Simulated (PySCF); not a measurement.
Gas-phase reaction: 2 HI + 2 CH3 = 2 CH3I + H2

Energies from PySCF (xtb for GFN2), thermal terms from the rigid-rotor harmonic-oscillator model, ideal gas at 1 bar. † marks an energy on the PBE0/def2-TZVP geometry and frequencies; other levels use their own. CCSD(T) freezes the core. Open shells (unrestricted): CH3 (multiplicity 2); the rest are closed-shell singlets. GFN2 has no spin-polarisation term. I: scalar-relativistic def2 core potential, no spin-orbit coupling. CCSD(T) isn't extrapolated to the basis-set limit; its ΔH°(298 K) is -269.8 kJ in def2-SVP and -301.4 kJ in def2-TZVPP. The harmonic model lacks anharmonicity and excited electronic states, which grow with temperature; levels with a mode under 35 cm⁻¹ are left out.

ΔH° and ΔS° at 298 K: CCSD(T)/def2-SVP† -270 kJ, -165 J/K; CCSD(T)/def2-TZVPP† -301 kJ, -165 J/K; GFN2-xTB -381 kJ, -164 J/K; M06-2X/def2-TZVP† -325 kJ, -165 J/K; PBE0/def2-TZVP -300 kJ, -165 J/K.

### Question
With the heat capacities included, give log10 K (1 bar) at 600, 800, 1200, 2000, 2500 K from CCSD(T)/def2-SVP†, CCSD(T)/def2-TZVPP†, GFN2-xTB, M06-2X/def2-TZVP†, PBE0/def2-TZVP.

### Answer
```csv
T (K),CCSD(T)/def2-SVP†,CCSD(T)/def2-TZVPP†,GFN2-xTB,M06-2X/def2-TZVP†,PBE0/def2-TZVP
600,14.7,17.5,24.5,19.5,17.3
800,8.8,10.9,16.1,12.4,10.8
1200,2.9,4.3,7.7,5.3,4.2
2000,-1.7,-0.9,1.1,-0.3,-1.0
2500,-3.1,-2.4,-0.8,-2.0,-2.5
```
